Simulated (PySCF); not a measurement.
Gas-phase reaction: SiHF + 2 Si(OH)4 = 2 SiH3 + 5 O + SiF(OH)3

Computed with PySCF and rigid-rotor harmonic-oscillator thermochemistry at 1 bar. † marks an energy on the PBE0/def2-TZVP geometry and frequencies. MP2 freezes the core. Open shells (unrestricted): SiH3 (multiplicity 2), O (multiplicity 3); the rest are closed-shell singlets. Spin-orbit splitting is ignored; it lowers the true energy and changes the entropy of O. SiHF, SiF(OH)3: computed as isolated molecules; such fragments, hydroxides, amides, oligomers or adducts are transient or little studied in the gas. MP2 isn't extrapolated to the basis-set limit.

MP2/def2-SVP† gives ΔH°(298 K) = 2856 kJ.

**Question.** What do PBE0/def2-SVP†, ωB97X-V/def2-TZVP†, PBE/def2-TZVP† give?

**Answer.** PBE0/def2-SVP†: 2855 kJ; ωB97X-V/def2-TZVP†: 2996 kJ; PBE/def2-TZVP†: 3081 kJ. For scale, ΔH°(298 K) is 2856 kJ at this level, 3042 kJ at ωB97M-V/def2-TZVP†, and runs from 1690 to 4660 kJ over the 20 levels computed.
